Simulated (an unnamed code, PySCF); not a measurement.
Constitutional and geometric isomers with formula H6O2Si3. Isolated molecules, 0 K electronic values unless said otherwise. One relaxed conformer stands for each flexible species; it need not be the lowest. Strings in code marks are SMILES.

Quantity: electronic energy of isomers of H6O2Si3 relative to `O1[SiH2]O[SiH2][SiH2]1`, in kcal/mol. The restricted reference of `O[SiH](O)[SiH]=[SiH2]` is unstable towards unrestricted orbitals.

Level 1: PBE-D3(BJ)/def2-TZVP // B3LYP-D3(BJ)/def2-TZVP (PySCF)
Level 2: frozen-core MP2/cc-pVTZ // B3LYP-D3(BJ)/def2-TZVP (unnamed code)
Level 3: PBE/6-31G* // B3LYP-D3(BJ)/def2-TZVP (PySCF)
Level 4: HF/cc-pVTZ // B3LYP-D3(BJ)/def2-TZVP (unnamed code)

| species | level 1 | level 2 | level 3 | level 4 |
|---|---|---|---|---|
| `O[Si@@]1([SiH3])O[SiH2]1` (H–O–Si–Si torsion 178°) | … | 62.3 | 51.0 | 71.0 |
| `O[SiH](O)[SiH]=[SiH2]` | 69.4 | 79.7 | … | … |
| `O[SiH]1[SiH2]O[SiH2]1` (H–O–Si–Si torsion 44°) | 35.9 | … | 35.1 | 48.8 |
| `O=[SiH][Si@@H](O)[SiH3]` (O–Si–Si–Si torsion 119°, Si–Si–O–H torsion -2°) | 73.5 | 85.2 | 72.0 | 97.1 |
| `O[Si@@H]1O[SiH2][SiH2]1` (H–O–Si–Si torsion 179°) | … | 34.0 | 26.7 | … |
| `O=[Si]([SiH3])[SiH2]O` (Si–Si–Si–O torsion 1°, Si–Si–O–H torsion -179°) | 74.2 | 85.1 | … | 95.7 |
| `O=[SiH]O[SiH2][SiH3]` (O–Si–O–Si torsion 0°, Si–O–Si–Si torsion 0°) | 45.5 | 50.7 | 43.6 | 58.1 |
| `O[SiH2][Si@@H]1O[SiH2]1` (H–O–Si–Si torsion 178°, O–Si–Si–Si torsion -139°) | 60.2 | 69.7 | 60.0 | … |

Task: What belongs in the gaps?

Result: 
- `O[Si@@]1([SiH3])O[SiH2]1` (H–O–Si–Si torsion 178°), level 1: 52.5
- `O[SiH](O)[SiH]=[SiH2]`, level 3: 69.5
- `O[SiH](O)[SiH]=[SiH2]`, level 4: 90.9
- `O[SiH]1[SiH2]O[SiH2]1` (H–O–Si–Si torsion 44°), level 2: 43.3
- `O[Si@@H]1O[SiH2][SiH2]1` (H–O–Si–Si torsion 179°), level 1: 27.7
- `O[Si@@H]1O[SiH2][SiH2]1` (H–O–Si–Si torsion 179°), level 4: 40.2
- `O=[Si]([SiH3])[SiH2]O` (Si–Si–Si–O torsion 1°, Si–Si–O–H torsion -179°), level 3: 70.6
- `O[SiH2][Si@@H]1O[SiH2]1` (H–O–Si–Si torsion 178°, O–Si–Si–Si torsion -139°), level 4: 77.2
